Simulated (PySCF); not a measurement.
Gas-phase reaction: ZnH2 + 2 HF ⇌ ZnF2 + 2 H2

Energies from PySCF, thermal terms from the rigid-rotor harmonic-oscillator model, ideal gas at 1 bar. † marks an energy on the PBE0/def2-TZVP geometry and frequencies; other levels use their own. MP2 and CCSD(T) freeze the core. 6-31G* has spherical d functions here. All species are closed-shell singlets. B3LYP is the form with VWN-RPA correlation. Zn: all electrons, no relativistic terms. ZnH2: computed as isolated molecules; such fragments, hydroxides, amides, oligomers or adducts are transient or little studied in the gas. MP2 isn't extrapolated to the basis-set limit. CCSD(T) isn't extrapolated to the basis-set limit.

```csv
level,"ΔH°(298 K), kJ"
B3LYP/6-31G*,-254
B3LYP/def2-TZVP†,-118
BLYP/def2-TZVP†,(withheld)
CCSD(T)/def2-TZVPP†,-99
M06-2X/def2-TZVP†,(withheld)
MP2/def2-SVP†,-123
MP2/def2-TZVPP†,-103
PBE0/def2-QZVP†,-103
r2SCAN/def2-TZVP†,(withheld)
LDA/def2-TZVP†,-95
ωB97X-V/def2-TZVP†,(withheld)
```

Q: Complete the blanks.

A: 
- BLYP/def2-TZVP†, ΔH°(298 K), kJ: -130
- M06-2X/def2-TZVP†, ΔH°(298 K), kJ: -134
- r2SCAN/def2-TZVP†, ΔH°(298 K), kJ: -127
- ωB97X-V/def2-TZVP†, ΔH°(298 K), kJ: -123
